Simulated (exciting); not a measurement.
**MgTlF3: the Mg K edge from the Bethe–Salpeter equation**

Wanted: the near-edge spectrum and the bound core excitons at the Mg K edge of MgTlF3.

Method: X-ray absorption, core-level Bethe-Salpeter equation, exchange and statically screened direct term, Tamm-Dancoff, all-electron LAPW+lo LDA, in exciting sodium.

## 1. Set-up

The structure is orthorhombic, space group Amm2 (No. 38). Conventional cell: a = 4.077 Å, b = 5.767 Å, c = 5.763 Å, α = 90.00°, β = 90.00°, γ = 90.00°. Tl has 12 F at 2.88 Å nearest. Nearest to Mg lie 6 F at 2.03 to 2.04 Å. F has 2 Mg at 2.03 to 2.04 Å nearest. F has 2 Mg at 2.04 Å nearest. Farther neighbours and most contacts between anions are not listed.

As a file:

```cif
data_structure
_symmetry_space_group_name_H-M 'Amm2'
_symmetry_Int_Tables_number 38
_cell_length_a 4.0770
_cell_length_b 5.7666
_cell_length_c 5.7631
_cell_angle_alpha 90.000
_cell_angle_beta 90.000
_cell_angle_gamma 90.000
_cell_volume 135.49
loop_
_atom_site_label
_atom_site_type_symbol
_atom_site_symmetry_multiplicity
_atom_site_Wyckoff_symbol
_atom_site_fract_x
_atom_site_fract_y
_atom_site_fract_z
_atom_site_occupancy
Tl1 Tl 2 b 0.50000 0.00000 0.99775 1
Mg1 Mg 2 a 0.00000 0.00000 0.49922 1
F1 F 4 d 0.00000 0.74955 0.74781 1
F2 F 2 b 0.50000 0.00000 0.49741 1
```

Differences between curves are given as r.m.s. difference over r.m.s. height.

## 2. Ground state

The species files are the program's own, with muffin-tin radii set in the input.

Contents of input.xml:

```
<input>
  <title>MgTlF3</title>
  <structure speciespath="." autormt="false" epslat="1.0e-5">
    <crystal>
      <basevect>7.7044982173 0.0000000000 0.0000000000</basevect>
      <basevect>0.0000000000 5.4486570902 5.4453274758</basevect>
      <basevect>0.0000000000 -5.4486570902 5.4453274758</basevect>
    </crystal>
    <species speciesfile="Tl.xml" rmt="2.272">
      <atom coord="0.5000000000 0.9977499800 0.9977499800"/>
    </species>
    <species speciesfile="Mg.xml" rmt="2.162">
      <atom coord="0.0000000000 0.4992220600 0.4992220600"/>
    </species>
    <species speciesfile="F.xml" rmt="1.567">
      <atom coord="0.0000000000 0.4973646300 0.9982649700"/>
      <atom coord="0.0000000000 0.9982649700 0.4973646300"/>
      <atom coord="0.5000000000 0.4974076800 0.4974076800"/>
    </species>
  </structure>
  <groundstate do="fromscratch" xctype="LDA_PW" ngridk="4 4 4" rgkmax="7" gmaxvr="14" nempty="8" swidth="0.001" maxscl="100" epsengy="1e-5"/>
</input>
```

Command:

```console
> OMP_NUM_THREADS=1 mpirun -n 4 exciting
```

The program printed:

```text
EXCITING SODIUM started
********************************************************************************
* Ground-state run starting from atomic densities                              *
********************************************************************************
+ Starting initialization                                                      +
 Lattice vectors (cartesian) :
      7.7044982173      0.0000000000      0.0000000000
      0.0000000000      5.4486570902      5.4453274758
      0.0000000000     -5.4486570902      5.4453274758
 Reciprocal lattice vectors (cartesian) :
      0.8155216771      0.0000000000     -0.0000000000
     -0.0000000000      0.5765810917      0.5769336495
      0.0000000000     -0.5765810917      0.5769336495
 Unit cell volume                           :     457.1806429710
 Brillouin zone volume                      :       0.5425649954
 Species :    1 (Tl)
     parameters loaded from                 :    Tl.xml
     name                                   :    thallium
     nuclear charge                         :     -81.00000000
     electronic charge                      :      81.00000000
     atomic mass                            :  372567.96410000
     muffin-tin radius                      :       2.27200000
     # of radial points in muffin-tin       :     600
     atomic positions (lattice) :
       1 :   0.00000000  0.00000000  0.00000000
 Species :    2 (Mg)
     parameters loaded from                 :    Mg.xml
     name                                   :    magnesium
     nuclear charge                         :     -12.00000000
     electronic charge                      :      12.00000000
     atomic mass                            :   44305.30463000
     muffin-tin radius                      :       2.16200000
     # of radial points in muffin-tin       :     300
     atomic positions (lattice) :
       1 :   0.50000000  0.50147208  0.50147208
 Species :    3 (F)
     parameters loaded from                 :    F.xml
     name                                   :    fluorine
     nuclear charge                         :      -9.00000000
     electronic charge                      :       9.00000000
     atomic mass                            :   34631.97043000
     muffin-tin radius                      :       1.56700000
     # of radial points in muffin-tin       :     250
     atomic positions (lattice) :
       1 :   0.50000000  0.49961465  0.00051499
       2 :   0.50000000  0.00051499  0.49961465
       3 :   0.00000000  0.49965770  0.49965770
 Total number of atoms per unit cell        :       5
 Spin treatment                             :    spin-unpolarised
 Number of Bravais lattice symmetries       :       8
 Number of crystal symmetries               :       4
 k-point grid                               :       4    4    4
 Total number of k-points                   :      30
 k-point set is reduced with crystal symmetries
 R^MT_min * |G+k|_max (rgkmax)              :       7.00000000
 Species with R^MT_min                      :       3 (F)
 Maximum |G+k| for APW functions            :       4.46713465
 Maximum |G| for potential and density      :      14.00000000
 G-vector grid sizes                        :      36    36    36
 Total number of G-vectors                  :   21247
 Maximum angular momentum used for
     APW functions                          :       8
     computing H and O matrix elements      :       8
     potential and density                  :       8
     inner part of muffin-tin               :       2
 Total nuclear charge                       :    -120.00000000
 Total electronic charge                    :     120.00000000
 Total core charge                          :      70.00000000
 Total valence charge                       :      50.00000000
 Number of empty states                     :       8
 Total number of valence states             :      34
 Maximum Hamiltonian size                   :     763
 Maximum number of plane-waves              :     723
 Total number of local-orbitals             :      40
 Exchange-correlation type                  :       3
     Perdew-Wang, Phys. Rev. B 45, 13244 (1992)
 Smearing scheme                            :    Gaussian
 Smearing width                             :       0.00100000
 Using multisecant Broyden potential mixing
+ Ending initialization                                                        +
********************************************************************************
* Groundstate module started                                                   *
********************************************************************************
 Output level for this task is set to normal
+ Self-consistent loop started                                                 +
 Density and potential initialised from atomic data
+ SCF iteration number :    1                                                  +
 Total energy                               :    -20767.46988323
 _______________________________________________________________
 Fermi energy                               :         0.15605968
 Kinetic energy                             :     24000.56290435
 Coulomb energy                             :    -44351.43478202
 Exchange energy                            :      -405.19456412
 Correlation energy                         :       -11.40344144
 DOS at Fermi energy (states/Ha/cell)       :         0.00000000
 Electron charges :
     core                                   :        70.00000000
     core leakage                           :         0.00086229
     valence                                :        50.00000000
     interstitial                           :         6.15400899
     charge in muffin-tin spheres :
                  atom     1    Tl          :        78.13405212
                  atom     2    Mg          :        10.43635297
                  atom     3     F          :         8.42523072
                  atom     4     F          :         8.42523072
                  atom     5     F          :         8.42512448
     total charge in muffin-tins            :       113.84599101
     total charge                           :       120.00000000
 Estimated fundamental gap                  :         0.14920816
        valence-band maximum at    9      0.5000  0.5000  0.0000
     conduction-band minimum at    7      0.0000  0.5000  0.0000
[... further iterations ...]
| Convergence targets achieved. Performing final SCF iteration                 +
 Total energy                               :    -20775.43536730
 _______________________________________________________________
 Fermi energy                               :         0.15975985
 Kinetic energy                             :     23991.71881217
 Coulomb energy                             :    -44351.08110298
 Exchange energy                            :      -404.69159671
 Correlation energy                         :       -11.38147979
 DOS at Fermi energy (states/Ha/cell)       :         0.00000000
 Electron charges :
     core                                   :        70.00000000
     core leakage                           :         0.00084709
     valence                                :        50.00000000
     interstitial                           :         6.74688916
     charge in muffin-tin spheres :
                  atom     1    Tl          :        78.28886409
                  atom     2    Mg          :        10.53747832
                  atom     3     F          :         8.14228211
                  atom     4     F          :         8.14228211
                  atom     5     F          :         8.14220422
     total charge in muffin-tins            :       113.25311084
     total charge                           :       120.00000000
 Estimated fundamental gap                  :         0.14807067
        valence-band maximum at    9      0.5000  0.5000  0.0000
     conduction-band minimum at    7      0.0000  0.5000  0.0000
+ Self-consistent loop stopped                                                 +
 STATE.OUT is written
********************************************************************************
* Groundstate module stopped                                                   *
********************************************************************************
 Total time spent (seconds)                 :       191.38
| EXCITING SODIUM stopped                                                      =
```

Elapsed: 3.2 min, on 4 MPI ranks of Arm Neoverse N1, shared host.

The mesh shows a gap of 4.03 eV. Core levels (Dirac, from the valence top):

```
atom  level  energy (eV)
  Mg  1s1/2      -1246.1
```

## 3. A richer basis for the empty states

Each species file gets more local orbitals, built from u and its energy derivative at 0.15 Ha and u at 0.9 Ha.

input.xml is that of step 2.

Contents of SPECIES.xml, added lines:

```
<lo l="L">  <!-- L = 0, 1, 2, and 3 from Cs on -->
  <wf matchingOrder="0" trialEnergy="0.1500" searchE="false"/>
  <wf matchingOrder="1" trialEnergy="0.1500" searchE="false"/>
  <wf matchingOrder="0" trialEnergy="0.9000" searchE="false"/>
</lo>
```

Command:

```console
> OMP_NUM_THREADS=1 mpirun -n 4 exciting
```

The program printed:

```text
EXCITING SODIUM started
********************************************************************************
* Ground-state run starting from atomic densities                              *
********************************************************************************
+ Starting initialization                                                      +
[... lattice and species ...]
 Spin treatment                             :    spin-unpolarised
 Number of Bravais lattice symmetries       :       8
[...]
valence-band maximum at    9      0.5000  0.5000  0.0000
     conduction-band minimum at    7      0.0000  0.5000  0.0000
+ Self-consistent loop stopped                                                 +
 STATE.OUT is written
********************************************************************************
* Groundstate module stopped                                                   *
********************************************************************************
 Total time spent (seconds)                 :       227.55
| EXCITING SODIUM stopped                                                      =
[key lines of the parts left out:]
Total energy                               :    -20775.43646158
Fermi energy                               :         0.16016108
```

Wall time 3.8 min (4 MPI ranks).

Against the first ground state the total energy moves by -6 meV an atom and the gap by -0.01 eV.

(Part 1 of 3 ends here.)

[Banner, clock and machine lines of the logs are left out without a mark of their own.]

[Logs are printed without paths, hosts, clocks, repeated set-up lines and the standing remarks that a program may print on its own settings, such as how far it seeks lower states.]

[Hosts, paths, dates, database ids (printed as entryN), source tags and the programs' standing remarks are cut or masked in the printed files.]
